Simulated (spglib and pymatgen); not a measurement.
Space group P-62m (No. 189); a = b = 7.829 Å, c = 3.267 Å, α = β = 90.00°, γ = 120.00°

```json
[
 {"atom": "Hf", "site": "3g", "symmetry": "m2m", "x": "0.6065", "y": "0.6065", "z": "0.5000"},
 {"atom": "Hf", "site": "3f", "symmetry": "m2m", "x": "0.2500", "y": "0.2500", "z": "0.0000"},
 {"atom": "Al", "site": "2c", "symmetry": "-6..", "x": "0.3333", "y": "0.6667", "z": "0.0000"},
 {"atom": "Fe", "site": "1b", "symmetry": "-62m", "x": "0.0000", "y": "0.0000", "z": "0.5000"}
]
```

All Fe atoms are moved by 0.15 Å along [111], the rest is kept.

### Question
What space group results, and how do the sites split?

### Answer
Monoclinic, point group m (order 2, from 12), Pearson symbol mS18. Geometry alone; nothing is said of energy. Sites in one of the equivalent settings:

Space group Cm (No. 8); a = 7.829 Å, b = 13.559 Å, c = 3.267 Å, α = 90.00°, β = 90.00°, γ = 90.00°

| atom | site | symmetry | x | y | z |
|---|---|---|---|---|---|
| Hf | 4b | 1 | 0.1968 | 0.1968 | 0.5000 |
| Hf | 2a | m | 0.1065 | 0.5000 | 0.5000 |
| Hf | 4b | 1 | 0.3750 | 0.3750 | 0.0000 |
| Hf | 2a | m | 0.2500 | 0.0000 | 0.0000 |
| Al | 4b | 1 | 0.0000 | 0.3333 | 0.0000 |
| Fe | 2a | m | 0.5177 | 0.5000 | 0.5177 |

Structure: Materials Project mp-1224393, relaxed with DFT. By spglib and pymatgen, symprec 0.01 Å.
